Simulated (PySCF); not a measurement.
Gas-phase reaction: 2 GaBr + 6 Cl = 2 GaCl₃ + Br₂

Computed with PySCF and rigid-rotor harmonic-oscillator thermochemistry at 1 bar. † marks an energy on the PBE0/def2-TZVP geometry and frequencies. Open shells (unrestricted): Cl (multiplicity 2); the rest are closed-shell singlets. Spin-orbit splitting is ignored; it lowers the true energy and changes the entropy of Cl. B3LYP is the form with VWN-RPA correlation. Br, Ga: all electrons, no relativistic terms.

PBE0/def2-QZVP† gives ΔH°(298 K) = -1550 kJ.

Problem. What do B3LYP/def2-TZVP†, ωB97X-V/def2-TZVP†, PBE/def2-TZVP† give?

Solution. B3LYP/def2-TZVP†: -1429 kJ; ωB97X-V/def2-TZVP†: -1576 kJ; PBE/def2-TZVP†: -1563 kJ. For scale, ΔH°(298 K) is -1550 kJ at this level, -1562 kJ at ωB97M-V/def2-TZVP†, and runs from -1850 to -1009 kJ over the 20 levels computed.
